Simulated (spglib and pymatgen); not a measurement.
**LuCoGe$_{2}$ in Cmcm**

Space group Cmcm (No. 63); a = 4.018 Å, b = 16.568 Å, c = 4.042 Å, α = 90.00°, β = 90.00°, γ = 90.00°

| atom | site | symmetry | x | y | z |
|---|---|---|---|---|---|
| Lu | 4c | m2m | 0.0000 | 0.1112 | 0.7500 |
| Co | 4c | m2m | 0.0000 | 0.6780 | 0.2500 |
| Ge | 4c | m2m | 0.0000 | 0.2510 | 0.2500 |
| Ge | 4c | m2m | 0.0000 | 0.5442 | 0.2500 |

Task: What layers does a cut along (110) meet, and what is the surface unit cell?

Result: Surface mesh 4.042 Å × 8.524 Å, angle 90.0°, area 34.45 Å². The stacking repeats (up to a lateral shift) every 3.905 Å. Layers (atoms within 0.1 Å grouped), per mesh:

```
layer  height (Å)  atoms  gap to next (Å)
-----  ----------  -----  ---------------
1            0.00     Lu             0.55
2            0.55     Ge             0.28
3            0.82     Co             0.52
4            1.35     Ge             0.34
5            1.69     Ge             0.52
6            2.21     Co             0.28
7            2.49     Ge             0.55
8            3.04     Lu             0.87
```

Structure: Materials Project mp-973938, relaxed with DFT. (spglib and pymatgen; tolerance 0.01 Å.)
